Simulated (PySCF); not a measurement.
Bonds broken one at a time in the series Al SH-H. All species are isolated molecules in the gas phase. One relaxed conformer stands for each flexible species; it need not be the lowest. Strings in code marks are SMILES.

The highest occupied spin orbital from two functionals at the same geometries (r2SCAN-D4/def2-TZVP), both in PySCF: PBE-D3(BJ)/def2-TZVP and r2SCAN-D4/def2-TZVP. 

| species | PBE-D3(BJ)/def2-TZVP (eV) | r2SCAN-D4/def2-TZVP (eV) |
|---|---|---|
| radical fragment (`[SH]`) | -6.12 | -6.40 |
| radical fragment (`[SH][Al][SH]` (H–S–Al–S torsion -180°, S–Al–S–H torsion -180°)) | -5.09 | -5.41 |
| radical fragment (`[AlH][SH]` (H–Al–S–H torsion 180°)) | -4.89 | -5.19 |
| radical fragment (`[AlH2]`) | -4.64 | -4.93 |

Over these rows, drawn at random from the members with no instability flagged (it was tested for open shells, ions and some series alone), PBE minus r2SCAN-D4: mean +0.30 eV, from +0.28 eV to +0.31 eV.
